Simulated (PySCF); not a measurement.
Gas-phase reaction: 4 H2 + 3 B2O → B(OH)3 + 5 BH

Method: PySCF energies (xtb for GFN2) plus ideal-gas RRHO corrections (1 bar). S°(298 K) at PBE0/def2-TZVP differs from the NASA 1993 table for B2O (+19 J/mol/K); whether the harmonic model or the table's entry is off was not settled. † marks an energy on the PBE0/def2-TZVP geometry and frequencies; other levels use their own. MP2 and CCSD(T) freeze the core. All species are closed-shell singlets. B3LYP is the form with VWN-RPA correlation. MP2 isn't extrapolated to the basis-set limit; its ΔH°(298 K) is 708.9 kJ in def2-SVP and 692.2 kJ in def2-TZVPP. CCSD(T) isn't extrapolated to the basis-set limit; its ΔH°(298 K) is 676.9 kJ in def2-SVP and 657.8 kJ in def2-TZVPP. The harmonic model lacks anharmonicity and excited electronic states, which grow with temperature; levels with a mode under 35 cm⁻¹ are left out. Strong static correlation: B2O. Internal rotation in B(OH)3 is treated as a harmonic vibration of one conformer, which makes the entropy rough. Soft modes under 120 cm⁻¹ make the harmonic entropy rough for B2O.

ΔH° and ΔS° at 298 K: B3LYP/def2-TZVP† 723 kJ, -133 J/K; CCSD(T)/def2-TZVPP† 658 kJ, -133 J/K; GFN2-xTB 707 kJ, -75 J/K; M06-2X/def2-TZVP† 731 kJ, -133 J/K; MP2/def2-TZVPP† 692 kJ, -133 J/K; PBE/def2-SVP 737 kJ, -80 J/K.

With the heat capacities included, give log10 K (1 bar) at 600, 1000, 1200, 1800, 2500 K from B3LYP/def2-TZVP†, CCSD(T)/def2-TZVPP†, GFN2-xTB, M06-2X/def2-TZVP†, MP2/def2-TZVPP†, PBE/def2-SVP.


```csv
T (K),B3LYP/def2-TZVP†,CCSD(T)/def2-TZVPP†,GFN2-xTB,M06-2X/def2-TZVP†,MP2/def2-TZVPP†,PBE/def2-SVP
600,-70.2,-64.6,-65.7,-70.9,-67.6,-68.7
1000,-45.5,-42.1,-41.4,-45.9,-43.9,-43.4
1200,-39.3,-36.5,-35.4,-39.6,-38.0,-37.1
1800,-29.0,-27.2,-25.3,-29.3,-28.2,-26.6
2500,-23.3,-21.9,-19.6,-23.4,-22.6,-20.7
```
